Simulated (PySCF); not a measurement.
Gas-phase reaction: 3 HOF + 5 SiHF → H3SiOH + 2 SiH2F2 + 2 SiOF2

Computed with PySCF and rigid-rotor harmonic-oscillator thermochemistry at 1 bar. † marks an energy on the PBE0/def2-TZVP geometry and frequencies; other levels use their own. MP2 freezes the core. All species are closed-shell singlets. B3LYP is the form with VWN-RPA correlation. SiHF, H3SiOH, SiOF2: computed as isolated molecules; such fragments, hydroxides, amides, oligomers or adducts are transient or little studied in the gas. MP2 isn't extrapolated to the basis-set limit; its ΔH°(298 K) is -2577.1 kJ in def2-SVP and -2752.3 kJ in def2-TZVPP. The harmonic model lacks anharmonicity and excited electronic states, which grow with temperature; levels with a mode under 35 cm⁻¹ are left out. Internal rotation in H3SiOH is treated as a harmonic vibration of one conformer, which makes the entropy rough.

| level | ΔE electronic, kJ | ΔH°(298 K), kJ | ΔS°(298 K), J/K | ΔG°(1800 K), kJ |
|---|---|---|---|---|
| B3LYP/def2-TZVP† | -2529 | -2498 | -537 | -1570 |
| HF/def2-TZVP† | -2689 | -2657 | -537 | -1730 |
| MP2/def2-SVP† | -2608 | -2577 | -537 | -1649 |
| MP2/def2-TZVPP† | -2784 | -2752 | -537 | -1824 |
| PBE/def2-SVP | -2362 | -2330 | -534 | -1409 |
| PBE0/def2-TZVP | -2574 | -2543 | -537 | -1615 |
| r2SCAN/def2-TZVP† | -2683 | -2652 | -537 | -1724 |
ΔH° is lowest at MP2/def2-TZVPP† and highest at PBE/def2-SVP. No reference value is set beside these.
